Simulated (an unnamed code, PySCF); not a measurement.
Gas-phase reaction in SMILES: COB(N)N -> N[B]N + C[O] (the B-O bond at the site shown breaks; other sites are not compared here)
Structures are relaxed separately at B3LYP-D3(BJ)/def2-TZVP in the unnamed code, one conformer each, not searched for the lowest. Frequencies are from the unnamed code or PySCF.
Geometry of the first species:
```
B
O 1 1.3837
C 2 1.4096 1 121.46
H 3 1.0897 2 107.98 1 -180.00
H 3 1.0959 4 108.29 2 121.12
H 3 1.0959 4 108.29 5 117.76
N 1 1.4196 2 116.15 3 -180.00
H 7 1.0026 1 124.45 2 -180.00
H 7 1.0038 8 114.49 1 -180.00
N 1 1.4235 2 121.89 3 0.00
H 10 1.0029 1 123.58 2 0.00
H 10 1.0036 11 113.45 1 -180.00
```

Quantity: bond dissociation energy (0 K, with B3LYP-D3(BJ) harmonic zero-point energies), in kcal/mol. Valence correlation only, unless marked. UHF or UKS for open shells. Spin-orbit coupling is left out. No relativistic terms. CBS marks a two-point X^-3 extrapolation of the correlation energy; Hartree-Fock from the larger set. The bracket is a focal-point correction in the basis named.

```json
[
 {"level": "PBE-D3(BJ)/def2-TZVPD", "program": "unnamed code + dftd3", "bond dissociation energy (kcal/mol)": "121.4"},
 {"level": "revPBE-D4/def2-TZVPD", "program": "unnamed code + dftd4", "bond dissociation energy (kcal/mol)": "118.5"},
 {"level": "PBE0/STO-3G", "program": "unnamed code", "bond dissociation energy (kcal/mol)": "138.8"},
 {"level": "PBE0-D4/def2-TZVPD", "program": "unnamed code + dftd4", "bond dissociation energy (kcal/mol)": "122.9"},
 {"level": "r2SCAN0/def2-TZVPD", "program": "unnamed code", "bond dissociation energy (kcal/mol)": "119.7"},
 {"level": "HSE06-D4/def2-TZVPD", "program": "unnamed code + dftd4", "bond dissociation energy (kcal/mol)": "122.9"},
 {"level": "HSE06/def2-TZVPD", "program": "unnamed code", "bond dissociation energy (kcal/mol)": "121.4"},
 {"level": "LC-wPBE-D3(BJ)/def2-TZVPD", "program": "unnamed code + dftd3", "bond dissociation energy (kcal/mol)": "125.4"},
 {"level": "LC-wPBE-D4/def2-TZVPD", "program": "unnamed code + dftd4", "bond dissociation energy (kcal/mol)": "125.9"},
 {"level": "wB97X-V/def2-TZVPD", "program": "unnamed code", "bond dissociation energy (kcal/mol)": "127.7"},
 {"level": "SCS-MP2/STO-3G", "program": "unnamed code", "bond dissociation energy (kcal/mol)": "124.6"},
 {"level": "CCSD/6-31G*", "program": "unnamed code", "bond dissociation energy (kcal/mol)": "___"},
 {"level": "CCSD/cc-pwCVTZ", "program": "unnamed code", "bond dissociation energy (kcal/mol)": "126.8"},
 {"level": "CCSD(T) with core electrons/cc-pwCVTZ", "program": "unnamed code", "bond dissociation energy (kcal/mol)": "___"},
 {"level": "RI-MP2/CBS(aug-cc-pVTZ,aug-cc-pVQZ)+[CCSD(T)-MP2]/aug-cc-pVTZ", "program": "unnamed code", "bond dissociation energy (kcal/mol)": "___"}
]
```

Question: What belongs in the gaps?

Answer: 
- CCSD/6-31G*, bond dissociation energy (kcal/mol): 124.0
- CCSD(T) with core electrons/cc-pwCVTZ, bond dissociation energy (kcal/mol): 129.7
- RI-MP2/CBS(aug-cc-pVTZ,aug-cc-pVQZ)+[CCSD(T)-MP2]/aug-cc-pVTZ, bond dissociation energy (kcal/mol): 131.2
